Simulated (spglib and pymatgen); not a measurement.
**Be3Tc: one structure**

```cif
data_Be3Tc
_chemical_formula_sum 'Be3 Tc1'
_space_group_name_H-M_alt 'Pm-3m'
_space_group_IT_number 221
_space_group_name_Hall '-P 4 2 3'
_cell_length_a 3.37066
_cell_length_b 3.37066
_cell_length_c 3.37066
_cell_angle_alpha 90.000
_cell_angle_beta 90.000
_cell_angle_gamma 90.000
loop_
_atom_site_label
_atom_site_type_symbol
_atom_site_symmetry_multiplicity
_atom_site_Wyckoff_symbol
_atom_site_fract_x
_atom_site_fract_y
_atom_site_fract_z
_atom_site_occupancy
Be1 Be 3 c 0.00000 0.50000 0.50000 1
Tc1 Tc 1 a 0.00000 0.00000 0.00000 1
```

Q: Which lines does a powder of this crystal give with Co Kα radiation (λ = 1.79026 Å)?

A: Simulated powder pattern, Co Kα, λ = 1.79026 Å (kinematic, ideal powder, no thermal factors, no anomalous dispersion; the 30 strongest lines at most, above 1 %, up to 2θ = 90°):

```tsv
2θ (°)	d (Å)	I/Imax (%)	hkl
30.80	3.371	100	(100)
44.12	2.383	76	(110)
54.77	1.946	42	(111)
64.16	1.685	20	(200)
72.86	1.507	35	(210)
81.16	1.376	26	(211)
```

Coordinates from mp-977552 of the Materials Project (computed, not measured). Worked out with spglib and pymatgen to 0.01 Å.
